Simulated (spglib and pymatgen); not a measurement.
A powder of Sr21In8Pb7 is cubic.

Simulated powder pattern, Cu Kα, λ = 1.54184 Å (kinematic, ideal powder, no thermal factors, no anomalous dispersion; the 18 strongest lines at most, above 1 %, up to 2θ = 90°):

| 2θ (°) | I/Imax (%) |
|---|---|
| 17.36 | 48 |
| 21.89 | 26 |
| 26.16 | 46 |
| 28.53 | 59 |
| 29.87 | 63 |
| 30.30 | 100 |
| 33.19 | 63 |
| 36.61 | 13 |
| 39.09 | 51 |
| 43.38 | 44 |
| 50.53 | 24 |
| 51.37 | 22 |
| 53.56 | 21 |
| 57.77 | 15 |
| 59.81 | 17 |
| 60.06 | 19 |
| 61.80 | 28 |
| 80.27 | 21 |

Task: What lattice and cell parameters give these lines?

Result: Centring F, a = 17.699 Å, b = 17.699 Å, c = 17.699 Å, α = 90.00°, β = 90.00°, γ = 90.00°. Lines: 17.36° (222), 21.89° (331), 26.16° (333)+(511), 28.53° (440), 29.87° (531), 30.30° (600)+(442), 33.19° (533), 36.61° (640), 39.09° (731)+(553), 43.38° (660)+(822), 50.53° (844), 51.37° (771)+(933), 53.56° (951)+(773), 57.77° (775)+(11 1 1), 59.81° (955)+(971), 60.06° (10 4 4)+(882), 61.80° (11 3 3)+(973), 80.27° (11 7 7)+(13 7 1). The structure behind the pattern has space group Fm-3m (No. 225); the lines alone need not fix it.

Coordinates from mp-642281 of the Materials Project (computed, not measured). (spglib and pymatgen; tolerance 0.01 Å.)
